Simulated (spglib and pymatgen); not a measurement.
```
PrMgIn
1.0
    7.74522     0.00000     0.00000
   -3.87261     6.70756     0.00000
    0.00000     0.00000     4.79746
Pr Mg In
3 3 3
Cartesian
  4.42484   0.00000   0.00000
  1.66019   2.87553   0.00000
 -2.21242   3.83203   0.00000
  1.86706   0.00000   2.39873
  2.93908   5.09063   2.39873
 -0.93353   1.61692   2.39873
  0.00000   4.47170   2.39873
  3.87261   2.23585   2.39873
  0.00000   0.00000   0.00000
```

Problem. Give the reciprocal lattice vectors (with 2π) and the volume of the Brillouin zone.

Solution. rows in 1/Å:
```
0.8112  0.4684  0.0000
0.0000  0.9367  0.0000
0.0000  0.0000  1.3097
```

Zone volume 0.9952 Å⁻³.

Problem. Reduce the Γ-centred 5×5×7 Monkhorst–Pack mesh by symmetry and time reversal: how many points are left?

Solution. 20 of 175.

The structure is the DFT-relaxed one (GGA, GGA+U or r2SCAN) of Materials Project entry mp-1205949. Worked out with spglib and pymatgen to 0.01 Å.
